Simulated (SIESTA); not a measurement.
A self-consistent single point of Y (P-3m1, 2 atoms in the cell) with SIESTA.

Method: SIESTA 5.4.2 with GGA PBE, numerical atomic orbitals DZP, PseudoDojo PBE standard norm-conserving potentials (rewritten from UPF to PSML).

```
Y
1.0
    1.81953    -3.15151     0.00000
    1.81953     3.15151     0.00000
    0.00000     0.00000     5.71281
Y
2
Direct
  0.33333   0.66667   0.25875
  0.66667   0.33333   0.75000
```

Reference input (self-consistent single point, DFT, GGA PBE, numerical atomic orbitals DZP, PseudoDojo PBE standard norm-conserving potentials (rewritten from UPF to PSML)): XC.functional = GGA; XC.authors = PBE; potentials = PseudoDojo PBE standard; PAO.BasisSize = DZP; PAO.EnergyShift = 0.01 Ry; MeshCutoff = 300 Ry; kgrid.MonkhorstPack = 10 10 6; OccupationFunction = MP; OccupationMPOrder = 0; ElectronicTemperature = 0.1 eV; MaxSCFIterations = 150; SCF.Mixer.Method = Broyden. This run's input differs from it in these lines:

```diff
@@ -27,9 +27,9 @@
 %block kgrid.MonkhorstPack
-   10   0   0  0.0
-    0  10   0  0.0
-    0   0   6  0.0
+   16   0   0  0.0
+    0  16   0  0.0
+    0   0  10  0.0
 %endblock kgrid.MonkhorstPack
 OccupationFunction           MP
-OccupationMPOrder            0
-ElectronicTemperature        0.1 eV
+OccupationMPOrder            1
+ElectronicTemperature        0.01 eV
```

Output (repeated stretches shortened):

```
        iscf     Eharris(eV)        E_KS(eV)     FreeEng(eV)     dDmax    Ef(eV) dHmax(eV)
   scf:    1    -2213.007878    -2218.828483    -2218.828486  1.708938 -4.216846  2.571794
   scf:    2    -2218.986476    -2218.908599    -2218.908601  0.025807 -4.258757  2.195534
   scf:    3    -2219.260829    -2219.119712    -2219.119750  0.138795 -4.521213  0.070630
   scf:    4    -2219.121778    -2219.120950    -2219.120957  0.001418 -4.524321  0.026329
   scf:    5    -2219.121293    -2219.121187    -2219.121179  0.001193 -4.526405  0.004646
   [... 12 lines left out ...]
   scf:   18    -2219.121263    -2219.121263    -2219.121255  0.000014 -4.526471  0.000321
   scf:   19    -2219.121263    -2219.121263    -2219.121255  0.000012 -4.526485  0.000293
   scf:   20    -2219.121263    -2219.121263    -2219.121255  0.000011 -4.526497  0.000267
   scf:   21    -2219.121263    -2219.121263    -2219.121255  0.000010 -4.526508  0.000243
SCF Convergence by DM+H criterion
max |DM_out - DM_in|         :     0.0000099644
max |H_out - H_in|      (eV) :     0.0002428036
SCF cycle converged after 21 iterations

Using DM_out to compute the final energy and forces

siesta: E_KS(eV) =            -2219.1213

siesta: E_KS - E_eggbox =     -2219.1213

siesta: Atomic forces (eV/Ang):
     1    0.000000   -0.000006   -0.165188
     2   -0.000000    0.000005    0.164828
   Tot   -0.000000   -0.000001   -0.000360
   Max    0.165188
   Res    0.095268    sqrt( Sum f_i^2 / 3N )
   Max    0.165188    constrained

Stress tensor Voigt[x,y,z,yz,xz,xy] (kbar):        9.18        9.17       13.35        0.00        0.00       -0.00
(Free)E + p*V (eV/cell)    -2219.5534
Target enthalpy (eV/cell)    -2219.1213

siesta: Program's energy decomposition (eV):
siesta: FreeEng =     -2219.121255

   [... lines left out ...]
siesta:     0.005729   -0.000000    0.000000
siesta:    -0.000000    0.005726    0.000000
siesta:     0.000000    0.000000    0.008334

siesta: Cell volume =         65.517376 Ang**3

siesta: Pressure (static):
siesta:                Solid            Molecule  Units
siesta:          -0.00007184         -0.00009750  Ry/Bohr**3
siesta:          -0.00659602         -0.00895197  eV/Ang**3
siesta:         -10.56798724        -14.34264418  kBar
```

The run converged in 21 iterations. Against the reference run the free energy goes up by 6.4 meV/atom, the pressure hardly changes (-1.09 to -1.06 GPa) and the largest force hardly changes (0.167 to 0.165 eV/Å).

The starting cell has typed, rounded lattice constants, without a prior relaxation at this level. Its lattice was rescaled by up to half a per cent. One atom was moved a little off its site on purpose. Values carry the incompleteness of an atom-centred basis.

Cost on one core of a shared machine: roughly 2 min.
